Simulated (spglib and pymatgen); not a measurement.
```
CELL_PARAMETERS angstrom
     -2.72271     2.74715     3.78246
      2.72271    -2.74715     3.78246
      2.72271     2.74715    -3.78246
ATOMIC_POSITIONS crystal
  Er 0.13031 0.88031 0.25000
  Er 0.86969 0.11969 0.75000
  Mn 0.50000 0.00000 0.00000
  Mn 0.50000 0.50000 0.50000
  Al 0.00000 0.50000 0.50000
  Al 0.50000 0.50000 0.00000
```

Question: Give the reciprocal lattice vectors (with 2π) and the volume of the Brillouin zone.

Answer: rows in 1/Å:
```
0.0000  1.1436  0.8306
1.1538  0.0000  0.8306
1.1538  1.1436  0.0000
```

Zone volume 2.192 Å⁻³.

Question: How many irreducible k-points remain of a Γ-centred 12×12×12 mesh, with time reversal?

Answer: 280 of 1728.

Structure: Materials Project mp-1225461, relaxed with DFT. Worked out with spglib and pymatgen to 0.01 Å.
